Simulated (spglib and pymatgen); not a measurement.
```cif
data_As12Rb4Sn12
_chemical_formula_sum 'Rb4 Sn12 As12'
_space_group_name_H-M_alt 'Pnma'
_space_group_IT_number 62
_space_group_name_Hall '-P 2ac 2n'
_cell_length_a 10.53158
_cell_length_b 4.18649
_cell_length_c 20.00436
_cell_angle_alpha 90.000
_cell_angle_beta 90.000
_cell_angle_gamma 90.000
loop_
_atom_site_label
_atom_site_type_symbol
_atom_site_symmetry_multiplicity
_atom_site_Wyckoff_symbol
_atom_site_fract_x
_atom_site_fract_y
_atom_site_fract_z
_atom_site_occupancy
Rb1 Rb 4 c 0.21187 0.25000 0.95993 1
Sn1 Sn 4 c 0.18093 0.75000 0.15172 1
Sn2 Sn 4 c 0.39808 0.25000 0.25863 1
Sn3 Sn 4 c 0.02150 0.25000 0.37568 1
As1 As 4 c 0.02729 0.25000 0.12399 1
As2 As 4 c 0.11926 0.25000 0.57209 1
As3 As 4 c 0.23709 0.75000 0.28146 1
```

Problem. List the strongest reflections for Cu Kα1 radiation (λ = 1.54056 Å).

Solution. Simulated powder pattern, Cu Kα1, λ = 1.54056 Å (kinematic, ideal powder, no thermal factors, no anomalous dispersion; the 30 strongest lines at most, above 1 %, up to 2θ = 90°):

| 2θ (°) | I/Imax (%) | hkl |
|---|---|---|
| 8.83 | 34 | (002) |
| 12.19 | 13 | (102) |
| 24.53 | 26 | (204)+(112) |
| 26.50 | 17 | (113) |
| 27.56 | 100 | (211) |
| 27.99 | 51 | (205) |
| 28.05 | 21 | (106) |
| 28.64 | 50 | (212) |
| 30.37 | 8.6 | (213) |
| 32.06 | 6.7 | (115) |
| 32.64 | 6.7 | (214) |
| 33.59 | 9.2 | (311) |
| 36.67 | 6.5 | (403) |
| 38.09 | 28 | (017) |
| 39.88 | 9.5 | (208) |
| 42.74 | 30 | (413) |
| 43.18 | 33 | (020) |
| 44.47 | 22 | (414) |
| 46.31 | 10 | (317) |
| 46.61 | 15 | (415) |
| 49.23 | 9.8 | (512) |
| 49.51 | 13 | (219) |
| 49.74 | 9.2 | (318) |
| 50.29 | 6.6 | (224) |
| 52.25 | 18 | (225) |
| 52.29 | 7.2 | (126) |
| 55.43 | 7.8 | (604) |
| 69.83 | 6.8 | (231) |
| 72.75 | 6.8 | (624) |
| 82.47 | 6.8 | (4 2 12) |

Structure: Materials Project mp-1192409, relaxed with DFT. Worked out with spglib and pymatgen to 0.01 Å.
